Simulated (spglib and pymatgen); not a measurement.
## Ag7NO11 in Fmm2

Space group Fmm2 (No. 42); a = 9.611 Å, b = 9.976 Å, c = 10.063 Å, α = 90.00°, β = 90.00°, γ = 90.00°

```tsv
atom	site	symmetry	x	y	z
Ag	8d	.m.	0.2534	0.0000	0.2486
Ag	8c	m..	0.0000	0.2468	0.2432
Ag	8b	..2	0.2500	0.2500	0.4969
Ag	4a	mm2	0.0000	0.0000	0.4954
N	4a	mm2	0.0000	0.0000	0.0153
O	8c	m..	0.0000	0.3902	0.4540
O	16e	1	0.3574	0.1390	0.1350
O	16e	1	0.1448	0.1388	0.3583
O	4a	mm2	0.0000	0.0000	0.1408
```

Problem. Describe the stacking of atomic layers parallel to (001) and the surface mesh of an ideal cut.

Solution. Surface mesh 6.926 Å × 6.926 Å, angle 92.1°, area 47.94 Å². The stacking repeats (up to a lateral shift) every 5.031 Å. Layers (atoms within 0.1 Å grouped), per mesh:

```
layer  height (Å)  atoms  gap to next (Å)
-----  ----------  -----  ---------------
1            0.01     O5             1.10
2            1.12    Ag4             1.13
3            2.25     O4             0.96
4            3.21     O2             0.43
5            3.64    Ag3             0.19
6            3.83      N             1.22
```

Coordinates from mp-37695 of the Materials Project (computed, not measured). Worked out with spglib and pymatgen to 0.01 Å.
